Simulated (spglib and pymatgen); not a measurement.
```
CELL_PARAMETERS angstrom
      0.00000     5.31435     5.31435
      5.31435     0.00000     5.31435
      5.31435     5.31435     0.00000
ATOMIC_POSITIONS crystal
  K  0.62500 0.12500 0.62500
  K  0.62500 0.62500 0.62500
  K  0.12500 0.62500 0.62500
  K  0.62500 0.62500 0.12500
  Sb 0.12500 0.62500 0.12500
  Sb 0.12500 0.12500 0.12500
  Sb 0.62500 0.12500 0.12500
  Sb 0.12500 0.12500 0.62500
  O  0.44577 0.44577 0.05423
  O  0.19577 0.19577 0.80423
  O  0.05423 0.05423 0.44577
  O  0.80423 0.80423 0.19577
  O  0.05423 0.44577 0.44577
  O  0.80423 0.19577 0.19577
  O  0.44577 0.05423 0.05423
  O  0.19577 0.80423 0.80423
  O  0.44577 0.05423 0.44577
  O  0.19577 0.80423 0.19577
  O  0.05423 0.44577 0.05423
  O  0.80423 0.19577 0.80423
```

Question: Compute the reciprocal basis b1, b2, b3 (a_i·b_j = 2π δ_ij).

Answer: rows in 1/Å:
```
-0.5912   0.5912   0.5912
 0.5912  -0.5912   0.5912
 0.5912   0.5912  -0.5912
```

Zone volume 0.8263 Å⁻³.

Question: How many irreducible k-points remain of a Γ-centred 6×6×6 mesh, with time reversal?

Answer: 16 of 216.

Question: Which high-symmetry points and path would a band plot use?

Answer: This is not unique; one that fits is the path of Hinuma et al. (seekpath, lattice type cF2): Γ–X, X–U, K–Γ, Γ–L, L–W, W–X.

```
point      k1      k2      k3
-----  ------  ------  ------
Γ      0.0000  0.0000  0.0000
X      0.5000  0.0000  0.5000
U      0.6250  0.2500  0.6250
K      0.3750  0.3750  0.7500
L      0.5000  0.5000  0.5000
W      0.5000  0.2500  0.7500
```

Coordinates from mp-16293 of the Materials Project (computed, not measured). (spglib and pymatgen; tolerance 0.01 Å.)
